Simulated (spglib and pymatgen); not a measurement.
Space group Cmcm (No. 63); a = 10.009 Å, b = 7.758 Å, c = 5.091 Å, α = β = γ = 90.00°

| atom | site | symmetry | x | y | z |
|---|---|---|---|---|---|
| Eu | 4c | m2m | 0.0000 | 0.6550 | 0.2500 |
| Ga | 4c | m2m | 0.0000 | 0.0608 | 0.2500 |
| Ga | 8g | ..m | 0.1935 | 0.2785 | 0.2500 |
| Ni | 8e | 2.. | 0.2037 | 0.0000 | 0.0000 |

The cell is strained by +3 % along [001]; perpendicular directions and fractional coordinates are kept.

Task: What space group results, and how do the sites split?

Result: Orthorhombic, point group mmm (order 8, from 8), Pearson symbol oS24. Geometry alone; nothing is said of energy. Sites in one of the equivalent settings:

Space group Cmcm (No. 63); a = 10.0087 Å, b = 7.7581 Å, c = 5.2433 Å, α = β = γ = 90.00°

| atom | site | symmetry | x | y | z |
|---|---|---|---|---|---|
| Eu | 4c | m2m | 0.0000 | 0.6550 | 0.2500 |
| Ga | 4c | m2m | 0.0000 | 0.0608 | 0.2500 |
| Ga | 8g | ..m | 0.1935 | 0.2785 | 0.2500 |
| Ni | 8e | 2.. | 0.2037 | 0.0000 | 0.0000 |

Coordinates from mp-1102481 of the Materials Project (computed, not measured). Worked out with spglib and pymatgen to 0.01 Å.
